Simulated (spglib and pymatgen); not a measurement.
EuTl2Pd in Cmcm

Space group Cmcm (No. 63); a = 4.432 Å, b = 11.049 Å, c = 8.216 Å, α = β = γ = 90.00°

| atom | site | symmetry | x | y | z |
|---|---|---|---|---|---|
| Eu | 4c | m2m | 0.0000 | 0.4342 | 0.2500 |
| Tl | 8f | m.. | 0.0000 | 0.1441 | 0.0504 |
| Pd | 4c | m2m | 0.0000 | 0.7194 | 0.2500 |

**Question.** Describe the stacking of atomic layers parallel to (010) and the surface mesh of an ideal cut.

**Answer.** Surface mesh 4.432 Å × 8.216 Å, angle 90.0°, area 36.42 Å². The stacking repeats (up to a lateral shift) every 5.524 Å. Layers (atoms within 0.1 Å grouped), per mesh:

| layer | height (Å) | atoms | gap to next (Å) |
|---|---|---|---|
| 1 | 0.00 | Eu | 0.87 |
| 2 | 0.87 | Tl2 | 0.83 |
| 3 | 1.70 | Pd | 0.68 |
| 4 | 2.37 | Pd | 0.83 |
| 5 | 3.20 | Tl2 | 0.87 |
| 6 | 4.07 | Eu | 1.45 |

The structure is the DFT-relaxed one (GGA, GGA+U or r2SCAN) of Materials Project entry mp-3891. By spglib and pymatgen, symprec 0.01 Å.
